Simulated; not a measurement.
Input file for the program: R-PBE0/def2-TZVPPD on CH4AsN (a complex), monomers drawn apart or pushed together. Files ending in .json are basis or fitting sets from the Basis Set Exchange.

Input for the program:
```yaml
crystal:
  periodic: [false, false, false]
  atoms:
    - {symbol: C, position_ang: [0.67961374, 0.21391318, -0.39599654]}
    - {symbol: N, position_ang: [1.23491063, 0.01474633, 0.58633894]}
    - {symbol: H, position_ang: [0.16018253, 0.39957832, -1.30911524]}
    - {symbol: As, position_ang: [-0.01412314, -0.06220179, 3.38254579]}
    - {symbol: H, position_ang: [1.20877400, 0.84013980, 3.47066395]}
    - {symbol: H, position_ang: [0.84140933, -1.31411870, 3.24765202]}
    - {symbol: H, position_ang: [-0.09379915, -0.20594326, 4.90224641]}
basis:
  gaussian:
    orbitals: def2-TZVPPD.json
hamiltonian:
  xc: {name: PBE0}
scf: {lower_state_search: off}
```

The log:

```
Functional definition: PBE0
[...]
these checks for a lower state are left out or cut short: stability, starts, cluster_reference, orbital_swaps, neighbouring_geometries, increment
integrals: 0.09 GiB planned
1026 factors; their error is unknown
mean field: 0.88 GiB planned
mean field evaluation 1: about -63418.8390 eV, gradient 4.1e1 eV
mean field evaluation 2: about -63413.3860 eV, gradient 6.3e1 eV
mean field evaluation 4: about -63422.1996 eV, gradient 1.8e0 eV
mean field evaluation 8: about -63422.2044 eV, gradient 3.6e-2 eV
mean field evaluation 16: about -63422.4484 eV, gradient 1.7e-5 eV
mean field -63422.44839622 eV, -2330.7319892815 hartree, gradient 1.1e-6 eV, S^2 0.000000; 0 other end points of the search recorded, 0 dependent functions left out
reference -63422.44842714 eV, -2330.7319904180 hartree; 25, 25 occupied and 171, 171 virtual orbitals, 1026 factors
Total energy: -63422.44842714 eV, -2330.7319904180 hartree
Checks for a lower state left out: stability, starts, cluster_reference, orbital_swaps, neighbouring_geometries, increment
```

The run converged.

Cost: around 6 core-seconds (rough).
